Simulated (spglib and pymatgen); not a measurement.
**Y5Pb3 in P6₃/mcm**

Space group P6₃/mcm (No. 193); a = 9.0335 Å, b = 9.0335 Å, c = 6.6581 Å, α = 90.00°, β = 90.00°, γ = 120.00°

```
atom  site  symmetry       x       y       z
----  ----  --------  ------  ------  ------
Y       4d       3.2  0.3333  0.6667  0.0000
Y       6g       m2m  0.2389  0.2389  0.7500
Pb      6g       m2m  0.3935  0.3935  0.2500
```

Task: Generate every atomic position in the conventional cell.

Result: 16 atoms, in fractional coordinates:

```json
[
 {"atom": "Y", "x": "0.3333", "y": "0.6667", "z": "0.0000"},
 {"atom": "Y", "x": "0.3333", "y": "0.6667", "z": "0.5000"},
 {"atom": "Y", "x": "0.6667", "y": "0.3333", "z": "0.0000"},
 {"atom": "Y", "x": "0.6667", "y": "0.3333", "z": "0.5000"},
 {"atom": "Y", "x": "0.0000", "y": "0.2389", "z": "0.2500"},
 {"atom": "Y", "x": "0.0000", "y": "0.7611", "z": "0.7500"},
 {"atom": "Y", "x": "0.2389", "y": "0.0000", "z": "0.2500"},
 {"atom": "Y", "x": "0.2389", "y": "0.2389", "z": "0.7500"},
 {"atom": "Y", "x": "0.7611", "y": "0.0000", "z": "0.7500"},
 {"atom": "Y", "x": "0.7611", "y": "0.7611", "z": "0.2500"},
 {"atom": "Pb", "x": "0.0000", "y": "0.3935", "z": "0.7500"},
 {"atom": "Pb", "x": "0.0000", "y": "0.6065", "z": "0.2500"},
 {"atom": "Pb", "x": "0.3935", "y": "0.0000", "z": "0.7500"},
 {"atom": "Pb", "x": "0.3935", "y": "0.3935", "z": "0.2500"},
 {"atom": "Pb", "x": "0.6065", "y": "0.0000", "z": "0.2500"},
 {"atom": "Pb", "x": "0.6065", "y": "0.6065", "z": "0.7500"}
]
```

Structure: Materials Project mp-1188292, relaxed with DFT. (spglib and pymatgen; tolerance 0.01 Å.)
